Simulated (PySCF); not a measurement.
Gas-phase reaction: 2 SiCl + O2 ⇌ SiOCl2 + SiO

Computed with PySCF (xtb for GFN2) and rigid-rotor harmonic-oscillator thermochemistry at 1 bar. † marks an energy on the PBE0/def2-TZVP geometry and frequencies; other levels use their own. 6-31G* has spherical d functions here. Open shells (unrestricted): SiCl (multiplicity 2, electronic degeneracy 4), O2 (multiplicity 3); the rest are closed-shell singlets. GFN2 has no spin-polarisation term. Spin-orbit splitting is ignored; it lowers the true energy and changes the entropy of SiCl. B3LYP is the form with VWN-RPA correlation. SiOCl2: computed as isolated molecules; such fragments, hydroxides, amides, oligomers or adducts are transient or little studied in the gas. The harmonic model lacks anharmonicity and excited electronic states, which grow with temperature; levels with a mode under 35 cm⁻¹ are left out.

ΔH° and ΔS° at 298 K: B3LYP/def2-TZVP† -780 kJ, -169 J/K; GFN2-xTB -1235 kJ, -170 J/K; HF/6-31G* -577 kJ, -172 J/K; PBE/def2-SVP -717 kJ, -167 J/K; ωB97X-V/def2-TZVP† -800 kJ, -169 J/K.

With the heat capacities included, give log10 K (1 bar) at 600, 800, 1000, 1600, 1800 K from B3LYP/def2-TZVP†, GFN2-xTB, HF/6-31G*, PBE/def2-SVP, ωB97X-V/def2-TZVP†.


```csv
T (K),B3LYP/def2-TZVP†,GFN2-xTB,HF/6-31G*,PBE/def2-SVP,ωB97X-V/def2-TZVP†
600,59.1,98.7,41.2,53.7,60.8
800,42.1,71.8,28.7,38.2,43.4
1000,32.0,55.7,21.2,28.8,33.0
1600,16.8,31.5,9.9,14.9,17.4
1800,14.0,27.1,7.9,12.3,14.6
```
